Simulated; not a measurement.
**Whose spectrum is this?**

Method: PBE, independent particles, without spin-orbit coupling, line width 0.1 eV (Gaussian); metals get a typed carrier damping. The response is along the first axis of the cell.

| E (eV) | absorbance (%) |
| --- | --- |
| 0.00 | 0.00 |
| 0.25 | 0.00 |
| 0.50 | 0.00 |
| 0.75 | 0.00 |
| 1.00 | 0.00 |
| 1.25 | 0.00 |
| 1.50 | 0.00 |
| 1.75 | 0.00 |
| 2.00 | 0.00 |
| 2.25 | 0.00 |
| 2.50 | 0.00 |
| 2.75 | 0.00 |
| 3.00 | 0.00 |
| 3.25 | 0.00 |
| 3.50 | 0.00 |
| 3.75 | 0.40 |
| 4.00 | 0.81 |
| 4.25 | 1.79 |
| 4.50 | 3.12 |
| 4.75 | 8.05 |
| 5.00 | 9.10 |
| 5.25 | 8.45 |
| 5.50 | 7.12 |
| 5.75 | 7.98 |
| 6.00 | 8.96 |
| 6.25 | 11.74 |
| 6.50 | 10.14 |
| 6.75 | 10.70 |
| 7.00 | 10.07 |
| 7.25 | 10.60 |
| 7.50 | 8.75 |
| 7.75 | 13.57 |
| 8.00 | 13.49 |
| 8.25 | 11.92 |
| 8.50 | 11.03 |
| 8.75 | 9.52 |
| 9.00 | 8.29 |
| 9.25 | 8.94 |

Which of these systems gave the spectrum?
A. ZnH2S2 sheet (C2)
B. SnSeS sheet (P3m1)
C. GePbS2 sheet (Pm)
D. WSeS sheet (P3m1)

A. ZnH2S2 sheet (C2): least direct gap 3.75 eV, static polarisability 1.62 Å, strongest peak along the first axis at 7.80 eV. The others: SnSeS sheet (P3m1), least direct gap 1.37 eV, static polarisability 4.53 Å, strongest peak along the first axis at 4.69 eV; GePbS2 sheet (Pm), least direct gap 1.80 eV, static polarisability 5.34 Å, strongest peak along the first axis at 3.42 eV; WSeS sheet (P3m1), least direct gap 1.70 eV, static polarisability 7.15 Å, strongest peak along the first axis at 4.02 eV.

Cells made by substitution are models, which may or may not match a known phase.

Wall times in the study that this comes from, which may hold more runs than are used here (PBE, cutoff 420 eV), on shared hosts:

| run | formula | atoms | k-mesh | dense mesh | hardware | wall time |
| --- | --- | --- | --- | --- | --- | --- |
| cell relaxation | ZnH2S2 | 5 | 8×8×1 | – | 4 threads of Intel Xeon 6975P-C (Granite Rapids) | 46 s |
| SCF and bands | ZnH2S2 | 5 | 7×7×1 | – | 4 threads of Intel Xeon 6975P-C (Granite Rapids) | 3.7 s |
| SCF and optical response | ZnH2S2 | 5 | 7×7×1 | 10×10×1 | 4 threads of Intel Xeon 6975P-C (Granite Rapids) | 12 s |
| cell relaxation | SnSeS | 3 | 8×8×1 | – | 4 threads of Arm Neoverse V2 | 16 s |
| SCF and bands | SnSeS | 3 | 7×7×1 | – | 4 threads of Arm Neoverse V2 | 8.4 s |
| SCF and optical response | SnSeS | 3 | 7×7×1 | 18×18×1 | 4 threads of Arm Neoverse V2 | 86 s |
| cell relaxation | GePbS2 | 4 | 6×7×1 | – | 4 threads of Intel Xeon Platinum 8488C (Sapphire Rapids) | 86 s |
| SCF and bands | GePbS2 | 4 | 6×7×1 | – | 4 threads of Intel Xeon Platinum 8488C (Sapphire Rapids) | 24 s |
| SCF and optical response | GePbS2 | 4 | 6×7×1 | 12×12×1 | 4 threads of Intel Xeon Platinum 8488C (Sapphire Rapids) | 3.9 min |
| cell relaxation | WSeS | 3 | 9×9×1 | – | 4 threads of AMD EPYC 7R13 (Zen 3) | 7.1 s |
| SCF and bands | WSeS | 3 | 9×9×1 | – | 4 threads of AMD EPYC 7R13 (Zen 3) | 5.1 s |
| SCF and optical response | WSeS | 3 | 9×9×1 | 18×18×1 | 4 threads of AMD EPYC 7R13 (Zen 3) | 42 s |
